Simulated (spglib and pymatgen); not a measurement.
```
CrRh3
1.0
    3.79055     0.00000     0.00000
    0.00000     3.79055     0.00000
    0.00000     0.00000     3.79055
Cr Rh
1 3
Cartesian
  0.00000   0.00000   0.00000
  0.00000   1.89528   1.89528
  1.89528   0.00000   1.89528
  1.89528   1.89528   0.00000
```

Question: Give the reciprocal lattice vectors (with 2π) and the volume of the Brillouin zone.

Answer: rows in 1/Å:
```
1.6576  0.0000  0.0000
0.0000  1.6576  0.0000
0.0000  0.0000  1.6576
```

Zone volume 4.554 Å⁻³.

Question: How many irreducible k-points remain of a Γ-centred 6×6×6 mesh, with time reversal?

Answer: 20 of 216.

Question: Which high-symmetry points and path would a band plot use?

Answer: One answer among several that fit: the path of Hinuma et al. (seekpath, lattice type cP2): Γ–X, X–M, M–Γ, Γ–R, R–X, R–M.

```json
[
 {"point": "Γ", "k1": "0.0000", "k2": "0.0000", "k3": "0.0000"},
 {"point": "X", "k1": "0.0000", "k2": "0.5000", "k3": "0.0000"},
 {"point": "M", "k1": "0.5000", "k2": "0.5000", "k3": "0.0000"},
 {"point": "R", "k1": "0.5000", "k2": "0.5000", "k3": "0.5000"}
]
```

Structure: Materials Project mp-12585, relaxed with DFT. Worked out with spglib and pymatgen to 0.01 Å.
